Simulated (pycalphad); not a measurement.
CALPHAD calculation (pycalphad, COST 507 light-alloy database (1999)), 1 atm. These are 1990s assessments: newer ones move some temperatures and phases. Phase fractions are per mole of atoms.

Q: Compare equilibrium and Scheil-Gulliver solidification of Zn-35.8Al (at.%).

A: Both start at the liquidus, 478 °C. In full equilibrium the last liquid goes at 391 °C (range 87 K), and at 377 °C the alloy holds fcc. With no diffusion in the solid (Scheil-Gulliver, steps of 2 K) the liquid lasts to an invariant point at 381 °C (range 97 K), where the last 0.44 of it freezes; the solid then holds fcc 0.69, hcp (Zn) 0.31.

| last step ahead of the change, T (°C) | liquid left there | liquid composition there (at.%) | solids forming below it |
|---|---|---|---|
| 478 | 1.00 | 35.8 Al | fcc |
| 381 | 0.44 | 11.7 Al | fcc + hcp (Zn) |
Solids once formed stay as they are in this model, so peritectic reactions do not proceed; the changes are located to one step.
